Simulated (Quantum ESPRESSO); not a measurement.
Worked example: self-consistent single point of a (110) slab of V (cut from a parent of space group no. 229; 3 atoms in the cell) in Quantum ESPRESSO.

Computed with PBE, GBRV 1.5 ultrasoft (PBE) pseudopotentials (plane waves; Quantum ESPRESSO 7.5).

```xyz
3
Lattice="1.5074 2.1318 0.0000 -1.5074 2.1318 0.0000 0.0000 0.0000 18.2636" Properties=species:S:1:pos:R:3 pbc="T T T"
V      0.0000     3.1977     7.0000
V      0.0000     1.0659     9.1318
V      0.0000     3.1977    11.2636
```

Reference input (self-consistent single point, DFT, PBE, plane waves, GBRV 1.5 ultrasoft (PBE) pseudopotentials): ecutwfc = 50 Ry; ecutrho = 400 Ry; occupations = smearing; smearing = gaussian; degauss = 0.0073499 Ry; potentials = {V: v_pbe_v1.4.uspp.F.UPF}; K_POINTS = automatic 10 10 1 0 0 0; conv_thr = 1e-10 Ry; mixing_beta = 0.3. This run's input differs from it in these lines:

```diff
@@ -15,4 +15,4 @@
   ntyp = 1
-  ecutwfc = 50
-  ecutrho = 400
+  ecutwfc = 25
+  ecutrho = 200
   occupations = 'smearing'
```

Log, with long lists cut:

```
     Self-consistent Calculation

     iteration #  1     ecut=    25.00 Ry     beta= 0.30

     negative rho (up, down):  4.999E-03 0.000E+00

     total energy              =    -433.88453109 Ry
     estimated scf accuracy    <       2.53960186 Ry

     iteration #  2     ecut=    25.00 Ry     beta= 0.30

     negative rho (up, down):  6.185E-03 0.000E+00

     total energy              =    -433.88997989 Ry
     estimated scf accuracy    <      24.34901142 Ry

     iteration #  3     ecut=    25.00 Ry     beta= 0.30

     negative rho (up, down):  6.271E-03 0.000E+00

     total energy              =    -434.96562827 Ry
     estimated scf accuracy    <       1.34281365 Ry

   [... 17 blocks of this kind left out ...]

     iteration # 21     ecut=    25.00 Ry     beta= 0.30

     negative rho (up, down):  6.266E-03 0.000E+00

     total energy              =    -434.85248228 Ry
     estimated scf accuracy    <          1.3E-10 Ry

     iteration # 22     ecut=    25.00 Ry     beta= 0.30

     negative rho (up, down):  6.266E-03 0.000E+00
     End of self-consistent calculation

     the Fermi energy is     2.7979 ev

!    total energy              =    -434.85248227 Ry
     estimated scf accuracy    <          7.3E-11 Ry
     smearing contrib. (-TS)   =      -0.00175078 Ry
     internal energy E=F+TS    =    -434.85073149 Ry

     convergence has been achieved in  22 iterations

     negative rho (up, down):  6.266E-03 0.000E+00

     Forces acting on atoms (cartesian axes, Ry/au):

     atom    1 type  1   force =     0.00000000    0.00000000    0.02741345
     atom    2 type  1   force =     0.00000000    0.00000000    0.00000000
     atom    3 type  1   force =     0.00000000    0.00000000   -0.02741345

     Total force =     0.038768     Total SCF correction =     0.000033

     negative rho (up, down):  6.266E-03 0.000E+00
          total   stress  (Ry/bohr**3)                   (kbar)     P=     -320.36
  -0.00217919   0.00000000   0.00000000         -320.57        0.00        0.00
   0.00000000  -0.00230909   0.00000000            0.00     -339.68        0.00
   0.00000000   0.00000000  -0.00204492            0.00        0.00     -300.82

   JOB DONE.
```

The run converged in 22 iterations. Against the reference run the free energy rises by 1.01 eV/atom and the largest force goes from 0.538 to 0.705 eV/Å.

The starting cell has typed, rounded lattice constants, without a prior relaxation at this level. The slab is cut from that crystal, and its faces are unrelaxed. Its lattice was rescaled by up to half a per cent. Spin polarisation is off.

Cost on one core of a shared machine: roughly 60 s.
